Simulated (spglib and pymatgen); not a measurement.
Space group Pca2₁ (No. 29); a = 8.757 Å, b = 6.282 Å, c = 8.854 Å, α = β = γ = 90.00°

| atom | site | symmetry | x | y | z |
|---|---|---|---|---|---|
| Rb | 4a | 1 | 0.2117 | 0.5283 | 0.1886 |
| I | 4a | 1 | 0.5080 | 0.0548 | 0.4676 |
| O | 4a | 1 | 0.7029 | 0.1432 | 0.4426 |
| O | 4a | 1 | 0.0291 | 0.1347 | 0.1597 |
| F | 4a | 1 | 0.4277 | 0.2431 | 0.0341 |
| F | 4a | 1 | 0.4302 | 0.3464 | 0.3908 |

Task: Decompose the zone-centre vibrations into irreducible representations and say which are IR or Raman active.

Result: Point group mm2, 24 atoms in the primitive cell, 72 modes. Γ = 18A1 + 18A2 + 18B1 + 18B2. Acoustic: A1 + B1 + B2. IR active: 17A1 + 17B1 + 17B2. Raman active: 17A1 + 18A2 + 17B1 + 17B2. Silent: none. (Labels as in phonopy's character tables, standard setting.)

The structure is the DFT-relaxed one (GGA, GGA+U or r2SCAN) of Materials Project entry mp-1190192. (spglib and pymatgen; tolerance 0.01 Å.)
